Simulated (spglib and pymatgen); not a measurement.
Cu(NO3)2: one structure

Space group Pmn2₁ (No. 31); a = 11.1167 Å, b = 5.0255 Å, c = 8.3167 Å, α = 90.00°, β = 90.00°, γ = 90.00°

| atom | site | symmetry | x | y | z |
|---|---|---|---|---|---|
| Cu | 4b | 1 | 0.2489 | 0.2315 | 0.7459 |
| N | 2a | m.. | 0.0000 | 0.2321 | 0.7892 |
| N | 4b | 1 | 0.2095 | 0.2275 | 0.4145 |
| N | 2a | m.. | 0.0000 | 0.7733 | 0.2159 |
| O | 4b | 1 | 0.0966 | 0.8460 | 0.1442 |
| O | 4b | 1 | 0.2846 | 0.0222 | 0.9415 |
| O | 4b | 1 | 0.0967 | 0.3362 | 0.8438 |
| O | 2a | m.. | 0.0000 | 0.6491 | 0.3420 |
| O | 4b | 1 | 0.3002 | 0.6175 | 0.0339 |
| O | 2a | m.. | 0.0000 | 0.0478 | 0.6929 |
| O | 4b | 1 | 0.2132 | 0.3160 | 0.2759 |

**Question.** List the strongest reflections for neutron radiation (λ = 1.5401 Å).

**Answer.** Simulated powder pattern, neutron, λ = 1.5401 Å (kinematic, ideal powder, no thermal factors, coherent scattering alone; the 30 strongest lines at most, above 1 %, up to 2θ = 90°):

```tsv
2θ (°)	d (Å)	I/Imax (%)	hkl
15.93	5.558	25	(200)
20.63	4.301	100	(011)
21.34	4.158	35	(002)
26.17	3.402	94	(211)
26.30	3.385	26	(301)
26.74	3.330	31	(202)
28.97	3.078	26	(112)
29.93	2.982	21	(310)
32.17	2.779	36	(400)
32.21	2.776	25	(212)
35.69	2.513	27	(020)
38.93	2.311	16	(402)
41.96	2.151	26	(022)
42.02	2.148	45	(501)
47.26	1.921	17	(014)
48.86	1.862	20	(023)
49.82	1.828	27	(413)
53.84	1.701	20	(422)
55.10	1.665	16	(404)
64.97	1.434	18	(033)
69.86	1.345	18	(206)
71.23	1.322	30	(811)
71.50	1.318	16	(802)
72.67	1.300	18	(524)
73.47	1.287	14	(515)
74.36	1.274	15	(433)
74.40	1.274	17	(532)
77.49	1.230	16	(334)
84.50	1.145	14	(516)
87.69	1.112	15	(10 0 0)
```

The structure is the DFT-relaxed one (GGA, GGA+U or r2SCAN) of Materials Project entry mp-640926. Worked out with spglib and pymatgen to 0.01 Å.
